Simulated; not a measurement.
System: chloro(trifluoro)silane, sum formula SiClF$_{3}$, net charge 0, singlet state. 
Coordinates optimised at B3LYP-D3(BJ)/def2-TZVP:
SMILES: Cl[Si](F)(F)F
```xyz
5

Si    -0.3309    -0.0011     0.0428
F     -0.9308     1.4154    -0.2804
F     -1.0035    -1.0564    -0.9085
F     -0.6909    -0.3680     1.5282
Cl     1.6623     0.0057    -0.2148
```
Charge 0, spin multiplicity 1.

Computed values are from the program. Cores are frozen in the correlated levels unless marked. Open shells are spin-unrestricted. No spin-orbit coupling. Non-relativistic. Basis-set limits of correlation are two-point, X^-3; Hartree-Fock from the larger set (for Q and 5 zeta extrapolated as (X+1)exp(-9√X)).

**Question.** What is the vertical ionisation energy (to the doublet) at CCSD(T)/CBS(aug-cc-pV(T+d)Z,aug-cc-pV(Q+d)Z)?

**Answer.** 13.49 eV.

**Question.** What is the atomisation energy De at CCSD(T)/CBS(cc-pV(Q+d)Z,cc-pV(5+d)Z)?

**Answer.** 2218.2 kJ/mol.

**Question.** What is the dipole moment at CCSD(T)/aug-cc-pV(D+d)Z?

**Answer.** 0.68 D.

**Question.** What is the T1 diagnostic at CCSD/cc-pV(5+d)Z?

**Answer.** 0.010.

**Question.** What is the vertical triplet-singlet gap at CCSD(T)/CBS(aug-cc-pV(T+d)Z,aug-cc-pV(Q+d)Z)?

**Answer.** 8.90 eV.
